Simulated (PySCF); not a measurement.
Gas-phase reaction: AlH(CH3)2 + CH2F2 + AlCH3 → 2 Al(CH3)2F

Method: PySCF energies plus ideal-gas RRHO corrections (1 bar). † marks an energy on the PBE0/def2-TZVP geometry and frequencies; other levels use their own. MP2 and CCSD(T) freeze the core. 6-31G* has spherical d functions here. All species are closed-shell singlets. B3LYP is the form with VWN-RPA correlation. AlH(CH3)2, AlCH3, Al(CH3)2F: computed as isolated molecules; such fragments, hydroxides, amides, oligomers or adducts are transient or little studied in the gas. MP2 isn't extrapolated to the basis-set limit. CCSD(T) isn't extrapolated to the basis-set limit.

```csv
level,"ΔH°(298 K), kJ"
B3LYP/6-31G*,…
B3LYP/def2-TZVP†,…
BLYP/def2-TZVP†,-606
CCSD(T)/def2-SVP†,…
MP2/def2-TZVPP†,-667
r2SCAN/def2-TZVP†,-653
ωB97X-V/def2-TZVP†,-633
```

### Question
What belongs in the gaps?

### Answer

- B3LYP/6-31G*, ΔH°(298 K), kJ: -608
- B3LYP/def2-TZVP†, ΔH°(298 K), kJ: -619
- CCSD(T)/def2-SVP†, ΔH°(298 K), kJ: -601
